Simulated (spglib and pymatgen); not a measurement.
Simulated powder pattern, Cu Kα, λ = 1.54184 Å (kinematic, ideal powder, no thermal factors, no anomalous dispersion; the 14 strongest lines at most, above 1 %, up to 2θ = 90°):

```csv
2θ (°),I/Imax (%)
29.07,49
29.18,50
29.20,50
29.21,100
29.23,49
41.68,28
41.71,28
41.84,26
51.57,11
51.63,11
51.64,11
51.72,11
51.83,31
60.58,16
```

Problem. Pick the candidate that matches the pattern.
A. Tb3BWO9, P6₃ (No. 173), a = b = 8.5978 Å, c = 5.4245 Å, α = β = 90.00°, γ = 120.00°
B. CsTb(WO4)2, C2/c (No. 15), a = 11.0073 Å, b = 10.7755 Å, c = 7.5773 Å, α = γ = 90.00°, β = 130.01°
C. Ba3Tb2WO9, P-1 (No. 2), a = 6.1178 Å, b = 8.6672 Å, c = 10.5806 Å, α = 65.90°, β = 73.23°, γ = 89.72°
D. Ba2NiWO6, Fm-3m (No. 225), a = b = c = 8.2067 Å, α = β = γ = 90.00°

Solution. C, Ba3Tb2WO9, P-1 (No. 2), a = 6.1178 Å, b = 8.6672 Å, c = 10.5806 Å, α = 65.90°, β = 73.23°, γ = 89.72°

Other candidates: Tb3BWO9, DFT-relaxed, Materials Project mp-557110; CsTb(WO4)2, DFT-relaxed, Materials Project mp-1213324; Ba2NiWO6, DFT-relaxed, Materials Project mp-504723.

The structure is the DFT-relaxed one (GGA, GGA+U or r2SCAN) of Materials Project entry mp-1228418. By spglib and pymatgen, symprec 0.01 Å.
